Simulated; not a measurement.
# Offsets and T(E) for ZnSe/BeTe, part 2 of 6

Is the second crystal in ZnSe/BeTe a barrier for electrons, for holes, or both? The lead is ZnSe zinc blende(001) and the layer set into it BeTe zinc blende(001), on a common net of side 4.059 Å (+0.0 % and +1.4 % against typed lattice constants near PBE's). Layer spacings come from each crystal relaxed along the normal on that net, and the joins take bond lengths estimated from both crystals. The first steps treat the bulk crystals alone.

PBE DFT, plane waves, PAW files (the session's first sound run).

So far. Step 3 (Band edges, strain 0, crystal ZnSe zinc blende(001)): The searched edges give 1.14 eV, as on the mesh.

## Step 4: Relaxing along the normal, strain 0.0141, crystal BeTe zinc blende(001)

System of this step: BeTe. Symmetry: I-4m2, No. 119, tetragonal system. The conventional cell has a = 4.059 Å, b = 4.059 Å, c = 5.604 Å, α = 90.00°, β = 90.00°, γ = 90.00°. Nearest to Be lie 4 Te at 2.47 Å. Te has 4 Be at 2.47 Å nearest. Farther neighbours and most contacts between anions are not listed.

The crystal is held to the common net and relaxed along the normal.

File input.yaml:

```yaml
crystal:
  lattice:
    - [4.058792924, 0.0, 0.0]
    - [0.0, 4.058792924, 0.0]
    - [0.0, 0.0, 5.604]
  atoms:
    - { symbol: Be, position: [0.0, 0.0, 0.0] }
    - { symbol: Te, position: [0.5, 0.0, 0.25] }
    - { symbol: Be, position: [0.5, 0.5, 0.5] }
    - { symbol: Te, position: [0.0, 0.5, 0.75] }
kpoints:
  mp_grid: { grid: [6, 6, 4] }
scf:
  occupations: { method: fixed }
  max_iter: 120
hamiltonian:
  xc: pbe
output: {}
relax:
  f_tol: 0.01
  max_steps: 40
  cell: { fix: [a, b, angles] }
```

On the command line:

```sh
> dft run input.yaml --threads 8 --pin off --max-ram 20480MiB --backend cpu --events-out ev --progress --plain --runs-dir out
```

Numbers of over 12 decimals in the logs are rounded to 6 here.

Log:

```text
[...]
Crystal: 4 atoms, lattice volume = 92.319 Å³
Basis set: ecut = 420 eV, 1835 PW (Γ), exchange–correlation on 60×60×80 points (8 copies of the dense FFT grid, shifted against one another)
Bands: 22, of which v1, the nominal top of the filled ones, is band 18 counted from 1 (17 counted from 0)
Symmetry: 16 space group operations
[...]
k-points: 30 of 144 (time reversal used)
[...]
SCF iter   1: F=—  HF=-14146.877495 eV  |F-HF|=—  |Δ(HF+E_count)|=         —  Δρ=5.70e-4  dr2=4.23e-4  ethr=1.77e-3  ⟨swp⟩=5.6  Hψ=2895  notcnv=0  defer=50
[...]
SCF iter   6: F=-14146.876794 eV  HF=-14146.876794 eV  |F-HF|=2.73e-8  |Δ(HF+E_count)|=   1.04e-7  Δρ=5.29e-6  dr2=4.57e-8  ethr=2.78e-10  ⟨swp⟩=3.1  Hψ=2763  notcnv=0
SCF 1 converged in 6 iterations: F = -14146.876794 eV  dr2 = 4.57e-8
[...]
relax step   1: F+E_penalty+E_count = -14146.87679376 eV  Δ(F+E_penalty+E_count) = +0.000e0 eV  max|allowed force component| = 4.207e-17 eV/Å  Δτ_max = 0.0000 Å  P = -0.873 GPa  Ω = 92.319 Å³  fix = [a, b, alpha, beta, gamma]  reactions: a -1.307, b -1.307 GPa  (6 SCF iters, dr2 threshold 1.00e-7 eV, accepted)
[...]
SCF iter   1: F=—  HF=-14146.876912 eV  |F-HF|=—  |Δ(HF+E_count)|=         —  Δρ=5.52e-6  dr2=4.88e-8  ethr=6.14e-7  ⟨swp⟩=2.8  Hψ=4485  notcnv=0  defer=57
eigensolver tolerance schedule: the retry pair's looser diagonalisation over-reported the residual by 4527.98 of it (diagonalisation noise at 8.68 of the residual, at the tolerance the schedule requests for it); recorded, not acted on — ethr = c·dr2/N_el stays at c = 1.0e-1
[...]
SCF iter   2: F=—  HF=-14146.876794 eV  |F-HF|=—  |Δ(HF+E_count)|=   1.18e-4  Δρ=2.33e-6  dr2=8.55e-9  ethr=1.36e-10  ⟨swp⟩=3.0  Hψ=1380  notcnv=0  defer=49
[...]
SCF iter   5: F=-14146.876794 eV  HF=-14146.876794 eV  |F-HF|=0.00e0  |Δ(HF+E_count)|=  6.37e-11  Δρ=7.42e-8  dr2=5.80e-12  ethr=1.00e-12  ⟨swp⟩=4.4  Hψ=2120  notcnv=0
SCF 2 converged in 5 iterations: F = -14146.876794 eV  dr2 = 5.80e-12
relax step   2: F+E_penalty+E_count = -14146.87679378 eV  Δ(F+E_penalty+E_count) = -1.952e-8 eV  max|allowed force component| = 2.469e-17 eV/Å  Δτ_max = 0.0000 Å  P = -0.874 GPa  Ω = 92.319 Å³  fix = [a, b, alpha, beta, gamma]  reactions: a -1.307, b -1.307 GPa  stress off target by 6.99e-3 GPa on what of the cell is left free  SCF on the basis re-selected at this cell (its energy is not comparable with the rows above)  (5 SCF iters)
basis re-selected at this cell: Δ(F+E_penalty+E_count) = -1.952e-8 eV, ΔP = -0.000 GPa vs the last step (what re-selecting the basis moved, of the pressure what is left beyond the Pulay correction that the steps carried, after the strain that the cell walked since its last selection, with what the two solves' SCF thresholds leave and, on support functions, any second-order correction that the steps lacked; it is no m [...]
SCF converged after 5 iterations
Free energy (F): -14146.876794 eV
[...]
Internal energy: -14146.876794 eV  (E = F + TS)
E sigma→0 (E₀):  -14146.876794 eV
Fermi energy:    7.053782 eV
[...]
--- Stress (GPa, compression-positive) ---
       -1.307068       0.000000      -0.000000
        0.000000      -1.307068       0.000000
       -0.000000      -0.000000      -0.006986
  P = ⅓ Tr σ = -0.8737 GPa (-8.737 kbar)
--- Relaxed structure (1 steps of the walk, 1 accepted, 1 SCFs on fresh bases) ---
[...]
cell:  # Å, volume = 92.3192 Å³
    - [4.058792924, 0.0, 0.0]
    - [0.0, 4.058792924, 0.0]
    - [0.0, 0.0, 5.604]
  atoms:
    - { symbol: Be, position: [0.0, 0.0, 0.0] }
    - { symbol: Te, position: [0.5, 0.0, 0.250000] }
    - { symbol: Be, position: [0.5, 0.5, 0.500000] }
    - { symbol: Te, position: [0.0, 0.5, 0.750000] }
```

It took 1.1 s on 8 threads of Intel Xeon 6975P-C (Granite Rapids), shared host; peak memory 0.46 GiB; 5.9 s of CPU time.

Little changed from the start: no atom moved by 0.005 Å and no cell edge by 0.1 %.

This step gave:

```yaml
free_energy: -14146.8768 eV
fermi_energy: 7.054 eV
pressure: -0.8737 GPa
```

## Step 5: The bulk crystal and its band edges, strain 0.0141, crystal BeTe zinc blende(001)

The band edges of the next crystal.

input.yaml, the sections that differ from step 4:

```yaml
kpoints:
  mp_grid: { grid: [6, 6, 6] }
  band_path: { path: [VBM, CBM], npoints: 24 }
output:
  eigenvalues: true
checkpoint:
  write: BeTe.run
  compress: false
  write_wavefunctions: false
# crystal, scf, hamiltonian: as in step 4
# relax: removed
```

Log:

```text
[...]
Crystal: 4 atoms, lattice volume = 92.319 Å³
Basis set: ecut = 420 eV, 1835 PW (Γ)
Bands: 22, of which v1, the nominal top of the filled ones, is band 18 counted from 1 (17 counted from 0)
Symmetry: 16 space group operations
[...]
k-points: 40 of 216 (time reversal used)
[...]
SCF iter   1: F=—  HF=-14146.877522 eV  |F-HF|=—  |Δ(HF+E_count)|=         —  Δρ=5.56e-4  dr2=3.94e-4  ethr=1.77e-3  ⟨swp⟩=5.6  Hψ=3867  notcnv=0  defer=70
[...]
SCF iter   6: F=-14146.876990 eV  HF=-14146.876990 eV  |F-HF|=2.21e-8  |Δ(HF+E_count)|=   7.27e-8  Δρ=4.76e-6  dr2=3.65e-8  ethr=2.78e-10  ⟨swp⟩=5.7  Hψ=3805  notcnv=0
SCF 1 converged in 6 iterations: F = -14146.876990 eV  dr2 = 3.65e-8
[...]
SCF converged after 6 iterations
Free energy (F): -14146.876990 eV
[...]
Internal energy: -14146.876990 eV  (E = F + TS)
E sigma→0 (E₀):  -14146.876990 eV
Fermi energy:    7.053738 eV
[...]
--- Band table (eV; the first three rows and the last of 40) ---
  k-point 0: bands = [... 14 lower, 4.3518, 6.9333, 6.9333, 7.0537, 8.9386, 9.5670, 10.5566, 10.5969]
  k-point 1: bands = [... 14 lower, 4.4622, 6.4870, 6.6146, 6.6146, 9.0033, 9.7985, 10.3952, 11.0897]
  k-point 2: bands = [... 14 lower, 4.7870, 5.3772, 5.9590, 5.9590, 9.2111, 9.9881, 10.4484, 11.8369]
  k-point 39: bands = [... 14 lower, 3.4689, 3.4689, 3.9182, 3.9182, 12.4301, 12.4301, 12.6510, 12.6510]
```

It took 2.2 s on 8 threads; peak memory 0.47 GiB.

This step gave:

```
free energy       : -14146.8770 eV
gap on the k-mesh : 1.885 eV
gap on path       : 1.885 eV, by band count; negative where bands overlap
```

Levels at VBM (eV): -4.93, -2.70, -2.70, -0.12, -0.12, 0.00, 1.88, 2.51, 3.50, 3.54.

The searched edges give 1.88 eV, as on the mesh.

## Step 6: Transmission through the layer, stack ZnSe 12 / BeTe 2, barrier thickness 3.17 Å

This step: PBE DFT, plane waves, PAW files; ballistic transmission by layer matching, the first crystal as both leads.

System of this step: ZnSe (12) / BeTe (2). The cell holds 14 atoms: 6 Zn, 6 Se, 1 Be and 1 Te. Cell: a = 4.059 Å, b = 4.059 Å, c = 20.100 Å, α = 84.2°, β = 84.2°, γ = 90.0°. Regions: 0: ZnSe, 12 atoms (6 Zn and 6 Se); 1: BeTe, 2 atoms (1 Be and 1 Te). The structure's axis is c.

The layer is set into the first crystal, whose middle serves as both leads. T(E) is solved over a window about the lead's gap, at the wavevectors (0, 0).

File input.yaml:

```yaml
crystal:
  lattice:
    - [4.058792924, 0.0, 0.0]
    - [0.0, 4.058792924, 0.0]
    - [2.029396462, 2.029396462, 19.8939766789]
  atoms:
    - { symbol: Zn, position: [0.0, 0.0, 0.0] }
    - { symbol: Se, position: [0.4640404624, -0.0359595376, 0.0719190752] }
    - { symbol: Zn, position: [0.4280809248, 0.4280809248, 0.1438381504] }
    - { symbol: Se, position: [-0.1078786128, 0.3921213872, 0.2157572257] }
    - { symbol: Zn, position: [-0.1438381504, -0.1438381504, 0.2876763009] }
    - { symbol: Se, position: [0.320202312, -0.179797688, 0.3595953761] }
    - { symbol: Zn, position: [0.2842427743, 0.2842427743, 0.4315144513] }
    - { symbol: Se, position: [-0.2517167633, 0.2482832367, 0.5034335265] }
    - { symbol: Zn, position: [-0.2876763009, -0.2876763009, 0.5753526017] }
    - { symbol: Se, position: [0.1763641615, -0.3236358385, 0.647271677] }
    - { symbol: Zn, position: [0.1404046239, 0.1404046239, 0.7191907522] }
    - { symbol: Se, position: [-0.3955549137, 0.1044450863, 0.7911098274] }
    - { symbol: Be, position: [-0.4202375651, -0.4202375651, 0.8404751302] }
    - { symbol: Te, position: [0.044550772, -0.455449228, 0.910898456] }
kpoints:
  mp_grid: { grid: [6, 6, 1] }
scf:
  occupations: { method: fermi_dirac, width: 0.02585 }
  max_iter: 120
hamiltonian:
  xc: pbe
output:
  eigenvalues: true
  transmission:
    leads: [[5, 7]]
    kpoints: [[0.0, 0.0]]
    e_range: [-2.07, 2.53]
    de: 0.06
  write_potential: true
  write_density: true
  volumetric_format: npy
```

Log:

```text
Warning: crystal.symmetry: narrowed to the stabiliser of the k-point mesh — unitary ops 4 → 1; excluded 3 operations that carry a point of the 6×6×1 mesh (shift [0, 0, 0]) off the mesh (the run samples exactly the mesh kpoints.mp_grid names, as under crystal.symmetry.detect: false, and its converged state has the mesh's symmetry, not the crystal's; ε∞, the Born charges and the force constants of a linear response (`dielectric:` by the response, `phonons.method: dfpt`) are averaged over those of the crystal's operations that the state keeps within a tolerance, where `mesh_tensors`, `unaveraged_element` or `gamma_mean_max_change_ev_ang2` stands beside them; [rest of the remark cut]
[...]
Crystal: 14 atoms, lattice volume = 327.729 Å³
Basis set: ecut = 420 eV, 6391 PW (Γ)
Bands: 112, of which v1, the nominal top of the filled ones, is band 93 counted from 1 (92 counted from 0)
Symmetry: 1 space group operations
k-points: 20 of 36 (time reversal used)
[...]
SCF iter   1: F=—  HF=-59810.504553 eV  |F-HF|=—  |Δ(HF+E_count)|=         —  Δρ=1.00e-3  dr2=1.85e-2  ethr=1.77e-3  ⟨swp⟩=7.3  Hψ=9208  notcnv=0  defer=63
[...]
SCF iter   8: F=-59810.501623 eV  HF=-59810.501623 eV  |F-HF|=7.02e-8  |Δ(HF+E_count)|=   9.12e-7  Δρ=4.92e-6  dr2=8.99e-8  ethr=5.38e-11  ⟨swp⟩=8.7  Hψ=9787  notcnv=0
SCF 1 converged in 8 iterations: F = -59810.501623 eV  dr2 = 8.99e-8
[...]
transmission: 4 of 26 steps passed
transmission: 15 of 26 steps passed
transmission: 26 of 26 steps passed
SCF converged after 8 iterations
Free energy (F): -59810.501623 eV
[...]
Internal energy: -59810.501623 eV  (E = F + TS)
E sigma→0 (E₀):  -59810.501623 eV
Fermi energy:    7.329342 eV
[...]
--- Band table (eV; the first three rows and the last of 20) ---
  k-point 0: bands = [... 89 lower, 6.1294, 6.3952, 6.5906, 6.8700, 7.7634, 8.8068, 9.3899, 9.4696, ... 15 higher]
  k-point 1: bands = [... 89 lower, 6.0368, 6.0437, 6.3151, 6.4917, 8.7810, 9.1255, 9.3789, 9.7805, ... 15 higher]
  k-point 2: bands = [... 89 lower, 5.7337, 5.9071, 5.9092, 6.1642, 8.8956, 9.2319, 9.4393, 9.7613, ... 15 higher]
  k-point 19: bands = [... 89 lower, 4.2280, 4.2635, 4.5431, 4.5661, 9.3091, 9.5035, 9.7101, 9.7462, ... 15 higher]
--- Transmission ---
  basis      : 145 plane waves across, 26 finite elements along
  points     : 1, as listed
  energies   : 77 from -2.070000 to 2.490000 eV about the Fermi level, 0.060000 eV apart; the leads are filled to 0.000000 eV, and channels, transmission and decay are at -0.030000 eV
  crystal 0  : Zn1Se1, at the sites [5, 7], period 2.8615 Å, over 17.17 Å; its Hamiltonian steps by up to 13.2 meV
    offset         : up to 0.0000 Å between an atom of the period and one for which it stands
    channels       : 0.000000e0 a spin
    conductance    : none, the energies end too early or step too widely for 300 K: set another output.transmission.e_range or a lower de, or, where they end at an eighth of basis.ecutwfc, a higher one
    slowest decay  : 0.0640 /Å at (0.0000, 0.0000)
  junction   : crystal 0 to crystal 0, 7.87 to 24.90 Å
    transmission   : 0.000000e0 a spin
[...]
```

Elapsed: 9.8 s, on 8 threads; peak memory 1.9 GiB.

This step gave:

```yaml
free_energy: -59810.5016 eV
fermi_energy: 7.329 eV
potential_step_in_the_lower_lead: 13.2 meV
slowest_decay_in_the_lead_at_its_filling_level: 0.064 Å⁻¹
```

One spin. The transmission, mean over the listed wavevectors by energy, zero at the Fermi level:

```csv
energy (eV),"transmission, mean over the listed wavevectors"
-2.07,1.31
-1.89,1.35
-1.77,1.37
-1.59,1.38
-1.53,1.38
-1.47,1.38
-1.29,1.36
-1.11,1.25
-0.99,1.03
-0.81,0
-0.63,0
-0.51,0
-0.33,0
-0.21,0
-0.03,0
0.15,0
0.27,0.238
0.45,0.457
0.63,0.547
0.75,0.576
0.93,0.591
1.05,0.579
1.23,0.513
1.41,0.322
1.53,0.0888
1.71,0.201
1.89,0.684
2.01,0.828
2.19,1.03
2.31,0.939
2.49,1.10
```

Lower lead, k parallel (0, 0); values up to 1.5 1/Å, a degenerate pair printed once or twice; energies at which all values exceed this have no row. Im kz of the slowest decaying states against energy, zero at the Fermi level:

```csv
energy (eV),decay 1 (Å⁻¹),decay 2 (Å⁻¹),decay 3 (Å⁻¹),decay 4 (Å⁻¹)
-2.010,1.03,1.10,1.50,1.50
-1.830,0.995,1.08,1.49,1.49
-1.590,0.950,1.05,1.48,1.48
-1.410,0.921,1.02,1.47,1.47
-1.230,0.893,0.995,1.46,1.46
-0.990,0.858,0.956,1.45,1.45
-0.810,0.0558,0.157,0.157,0.832
-0.630,0.0750,0.224,0.224,0.808
-0.390,0.0824,0.282,0.282,0.776
-0.210,0.0781,0.314,0.314,0.753
-0.030,0.0640,0.339,0.339,0.731
0.210,0.366,0.366,0.713,1.37
0.390,0.382,0.382,0.681,1.36
0.630,0.399,0.399,0.637,1.35
0.810,0.408,0.408,0.601,1.34
0.990,0.416,0.416,0.563,1.32
1.230,0.423,0.423,0.509,1.31
1.410,0.426,0.426,0.463,1.29
1.590,0.412,0.427,0.427,1.28
1.770,0.351,0.427,0.427,1.27
2.010,0.168,0.312,0.424,0.424
2.190,0.252,0.421,0.421,1.24
2.430,0.109,0.413,0.413,1.22
```

Lower lead, k parallel (0, 0). Table of Re kz of states that move upwards by energy, zero at the Fermi level:

```csv
energy (eV),channel 1 (Å⁻¹),channel 2 (Å⁻¹),channel 3 (Å⁻¹)
-2.010,-0.502,-0.502,-0.230
-1.830,-0.440,-0.440,-0.199
-1.590,-0.358,-0.358,-0.158
-1.410,-0.292,-0.292,-0.126
-1.230,-0.219,-0.218,-0.0915
-0.990,-0.0632,-0.0631,-0.0286
-0.810,-,-,-
-0.630,-,-,-
-0.390,-,-,-
-0.210,-,-,-
-0.030,-,-,-
0.210,0.0243,-,-
0.390,0.0749,-,-
0.630,0.120,-,-
0.810,0.149,-,-
0.990,0.178,-,-
1.230,0.215,-,-
1.410,0.243,-,-
1.590,0.271,-,-
1.770,0.300,-,-
2.010,0.339,-,-
2.190,-0.922,0.371,-
2.430,-0.768,0.416,-
```

At the listed wavevectors the lead's channels close after -0.99 eV and open again at +0.21 eV (grid energies). At +0.41 eV, 0.2 eV over the upper of these grid energies, the mean transmission is 0.42, and at -1.19 eV it is 1.3. In the worse lead the potential repeats within 13 meV, which the program lets pass.

(Continued in part 3 of 6.)

[Logs are printed without paths, hosts, clocks, repeated set-up lines and the standing remarks that a program may print on its own settings, such as how far it seeks lower states.]

[Hosts, paths, dates, database ids (printed as entryN), source tags and the programs' standing remarks are cut or masked in the printed files.]
